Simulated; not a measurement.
Job for the program: R-PBE0/def2-TZVPPD on PH3 (SMILES P). Files ending in .json are basis or fitting sets from the Basis Set Exchange.

Input for the program:
```yaml
crystal:
  periodic: [false, false, false]
  atoms:
    - {symbol: P, position_ang: [-0.38500605, -0.42934556, 1.47399491]}
    - {symbol: H, position_ang: [-0.76486186, -0.48296761, 0.10541463]}
    - {symbol: H, position_ang: [-1.21144260, 0.68552373, 1.75428419]}
    - {symbol: H, position_ang: [0.76051400, 0.36303156, 1.22046976]}
basis:
  gaussian:
    orbitals: def2-TZVPPD.json
hamiltonian:
  xc: {name: PBE0}
scf: {lower_state_search: off}
```

Program output:

```
Functional definition: PBE0
[...]
these checks for a lower state are left out or cut short: stability, starts, cluster_reference, orbital_swaps, neighbouring_geometries, increment
integrals: 0.02 GiB planned
517 factors; their error is unknown
mean field: 0.22 GiB planned
mean field evaluation 1: about -9333.5579 eV, gradient 1.1e1 eV
mean field evaluation 2: about -9333.7960 eV, gradient 8.3e0 eV
mean field evaluation 4: about -9333.9545 eV, gradient 2.7e-1 eV
mean field evaluation 8: about -9333.9705 eV, gradient 7.7e-3 eV
mean field -9333.97048323 eV, -343.0170884661 hartree, gradient 1.1e-6 eV, S^2 0.000000; 0 other end points of the search recorded, 0 dependent functions left out
reference -9333.97050625 eV, -343.0170893121 hartree; 9, 9 occupied and 90, 90 virtual orbitals, 517 factors
Total energy: -9333.97050625 eV, -343.0170893121 hartree
Checks for a lower state left out: stability, starts, cluster_reference, orbital_swaps, neighbouring_geometries, increment
```

The calculation finished and met its thresholds.

Cost: around 0.9 core-seconds (rough).
